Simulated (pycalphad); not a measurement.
Source of the numbers: pycalphad with the COST 507 light-alloy database (1999); pressure 1 atm. These are 1990s assessments: newer ones move some temperatures and phases. The system is extrapolated from its subsystems; higher-order compounds may be missing. Phase fractions are per mole of atoms.

Task: Give the equilibrium state of Al-1.97Mg-0.27Cu-9.62Fe (at.%) at 457 °C.

Result: fcc, fraction 0.593, with 3.3 Mg, 0.46 Cu, <0.01 Fe at.%; AL13FE4, fraction 0.407, with no Mg, no Cu, 23.6 Fe at.%.

Task: Give the equilibrium state of Al-1.97Mg-0.27Cu-9.62Fe (at.%) at 897 °C.

Result: liquid, fraction 0.735, with 2.7 Mg, 0.37 Cu, 4.4 Fe at.%; AL13FE4, fraction 0.265, with no Mg, no Cu, 24.0 Fe at.%.

Database names, with the compositions (at.%) that they take in these runs: AL13FE4: Al 76 Fe 24. An entry "none" or "no" means that the model of the phase leaves that element out.
